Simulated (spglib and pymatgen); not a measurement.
Space group Pm-3m (No. 221); a = 4.073 Å, b = 4.073 Å, c = 4.073 Å, α = 90.00°, β = 90.00°, γ = 90.00°

```
atom  site  symmetry       x       y       z
----  ----  --------  ------  ------  ------
Er      1a      m-3m  0.0000  0.0000  0.0000
Pt      3c    4/mm.m  0.0000  0.5000  0.5000
```

The cell is strained by +2 % along [010]; perpendicular directions and fractional coordinates are kept.

Problem. What space group results, and how do the sites split?

Solution. Tetragonal, point group 4/mmm (order 16, from 48), Pearson symbol tP4. Sites in one of the equivalent settings:

Space group P4/mmm (No. 123); a = b = 4.073 Å, c = 4.155 Å, α = β = γ = 90.00°

| atom | site | symmetry | x | y | z |
|---|---|---|---|---|---|
| Er | 1a | 4/mmm | 0.0000 | 0.0000 | 0.0000 |
| Pt | 2e | mmm. | 0.0000 | 0.5000 | 0.5000 |
| Pt | 1c | 4/mmm | 0.5000 | 0.5000 | 0.0000 |

The structure is the DFT-relaxed one (GGA, GGA+U or r2SCAN) of Materials Project entry mp-1913. (spglib and pymatgen; tolerance 0.01 Å.)
